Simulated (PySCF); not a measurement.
Gas-phase reaction: MoOF4 + 2 O3 → MoO3 + 4 FO

Energies from PySCF, thermal terms from the rigid-rotor harmonic-oscillator model, ideal gas at 1 bar. S°(298 K) at PBE0/def2-TZVP differs from the NASA 1993 table for MoO3 (+7 J/mol/K); whether the harmonic model or the table's entry is off was not settled. † marks an energy on the PBE0/def2-TZVP geometry and frequencies. CCSD(T) freezes the core. Open shells (unrestricted): FO (multiplicity 2, electronic degeneracy 4); the rest are closed-shell singlets. Spin-orbit splitting is ignored; it lowers the true energy and changes the entropy of FO. B3LYP is the form with VWN-RPA correlation. Mo: scalar-relativistic def2 core potential, no spin-orbit coupling. CCSD(T) isn't extrapolated to the basis-set limit; its ΔH°(298 K) is 1050.8 kJ in def2-SVP and 1076.7 kJ in def2-TZVPP. The harmonic model lacks anharmonicity and excited electronic states, which grow with temperature; levels with a mode under 35 cm⁻¹ are left out. Strong static correlation: O3, MoO3. Soft modes under 120 cm⁻¹ make the harmonic entropy rough for MoOF4. Warning, large T1 diagnostic: MoO3, MoOF4, O3 (CCSD(T)/def2-SVP†).

ΔH° and ΔS° at 298 K: B3LYP/def2-TZVP† 1030 kJ, 340 J/K; BLYP/def2-TZVP† 1075 kJ, 340 J/K; CCSD(T)/def2-SVP† 1051 kJ, 340 J/K.

Problem. With the heat capacities included, give log10 K (1 bar) at 500, 1000, 1600, 1800, 2000 K from B3LYP/def2-TZVP†, BLYP/def2-TZVP†, CCSD(T)/def2-SVP†.

Solution. 
| T (K) | B3LYP/def2-TZVP† | BLYP/def2-TZVP† | CCSD(T)/def2-SVP† |
|---|---|---|---|
| 500 | -89.8 | -94.5 | -92.0 |
| 1000 | -36.1 | -38.5 | -37.2 |
| 1600 | -16.1 | -17.6 | -16.8 |
| 1800 | -12.4 | -13.7 | -13.0 |
| 2000 | -9.5 | -10.7 | -10.0 |
